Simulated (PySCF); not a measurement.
Gas-phase reaction: 3 N₂ + 2 C₃H₆ (propylene) ⇌ 6 HCN + 3 H₂

Computed with PySCF and rigid-rotor harmonic-oscillator thermochemistry at 1 bar. The comparison is the NASA 1993 polynomial table, which mixes measured and estimated data. † marks an energy on the PBE0/def2-TZVP geometry and frequencies; other levels use their own. MP2 freezes the core. 6-31G* has spherical d functions here. All species are closed-shell singlets. B3LYP is the form with VWN-RPA correlation. MP2 isn't extrapolated to the basis-set limit; its ΔH°(298 K) is 743.4 kJ in def2-SVP and 717.8 kJ in def2-TZVPP. The harmonic model lacks anharmonicity and excited electronic states, which grow with temperature; levels with a mode under 35 cm⁻¹ are left out. Internal rotation in C₃H₆ (propylene) is treated as a harmonic vibration of one conformer, which makes the entropy rough.

ΔH° and ΔS° at 298 K: table 771 kJ, 495 J/K; B3LYP/6-31G* 762 kJ, 495 J/K; HF/6-31G* 799 kJ, 493 J/K; MP2/def2-SVP† 743 kJ, 495 J/K; MP2/def2-TZVPP† 718 kJ, 495 J/K.

### Question
With the heat capacities included, give log10 K at 500, 600, 800, 1000, 1400 K for each.

### Answer
```json
[
 {"T (K)": "500", "table": "-54.2", "B3LYP/6-31G*": "-53.2", "HF/6-31G*": "-57.3", "MP2/def2-SVP†": "-51.3", "MP2/def2-TZVPP†": "-48.7"},
 {"T (K)": "600", "table": "-40.5", "B3LYP/6-31G*": "-39.7", "HF/6-31G*": "-43.1", "MP2/def2-SVP†": "-38.1", "MP2/def2-TZVPP†": "-35.9"},
 {"T (K)": "800", "table": "-23.2", "B3LYP/6-31G*": "-22.6", "HF/6-31G*": "-25.2", "MP2/def2-SVP†": "-21.5", "MP2/def2-TZVPP†": "-19.8"},
 {"T (K)": "1000", "table": "-12.8", "B3LYP/6-31G*": "-12.3", "HF/6-31G*": "-14.4", "MP2/def2-SVP†": "-11.4", "MP2/def2-TZVPP†": "-10.1"},
 {"T (K)": "1400", "table": "-0.8", "B3LYP/6-31G*": "-0.6", "HF/6-31G*": "-2.0", "MP2/def2-SVP†": "0.0", "MP2/def2-TZVPP†": "1.0"}
]
```
Ten kJ in ΔG° is worth 1.04 decades in K at 500 K and 0.37 at 1400 K. Holding ΔH° and ΔS° at their 298 K values would give -2.9 (table), -2.6 (B3LYP/6-31G*), -4.1 (HF/6-31G*) at 1400 K.
